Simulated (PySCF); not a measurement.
C₄H₈Si.

```xyz
13

Si     0.0000     0.0000     0.6639
C     -1.4740     0.4662    -0.3945
C     -2.6437    -0.1825    -0.3446
C      1.4740    -0.4662    -0.3945
C      2.6437     0.1825    -0.3446
H     -0.4190    -1.1453     1.5284
H      0.4190     1.1453     1.5284
H     -1.3775     1.3037    -1.0996
H     -3.4953     0.0972    -0.9771
H     -2.8046    -1.0280     0.3360
H      1.3775    -1.3037    -1.0996
H      3.4953    -0.0972    -0.9771
H      2.8046     1.0280     0.3360
```

Geometry: ωB97X-D3(BJ)/def2-SVP. Other conformers were not sampled.

Calculation: HF/pcSseg-1 in PySCF. Non-relativistic, no solvent.

Computed absolute GIAO shielding of each atom: isotropic value and principal components (ppm):
| atom | σ(iso) | σ11 | σ22 | σ33 | span |
|---|---|---|---|---|---|
| Si1 | 423.9 | 409.0 | 412.9 | 449.8 | 40.8 |
| C2 | 49.6 | -88.2 | 52.7 | 184.4 | 272.5 |
| C3 | 44.7 | -100.9 | 68.1 | 166.9 | 267.8 |
| C4 | 49.6 | -88.2 | 52.7 | 184.4 | 272.5 |
| C5 | 44.7 | -100.9 | 68.1 | 166.9 | 267.8 |
| H6 | 27.5 | 24.7 | 26.3 | 31.4 | 6.8 |
| H7 | 27.5 | 24.7 | 26.3 | 31.4 | 6.8 |
| H8 | 25.5 | 23.3 | 25.0 | 28.3 | 5.0 |
| H9 | 25.4 | 21.8 | 24.5 | 30.0 | 8.2 |
| H10 | 25.4 | 21.6 | 24.7 | 29.9 | 8.3 |
| H11 | 25.5 | 23.3 | 25.0 | 28.3 | 5.0 |
| H12 | 25.4 | 21.8 | 24.5 | 30.0 | 8.2 |
| H13 | 25.4 | 21.6 | 24.7 | 29.9 | 8.3 |
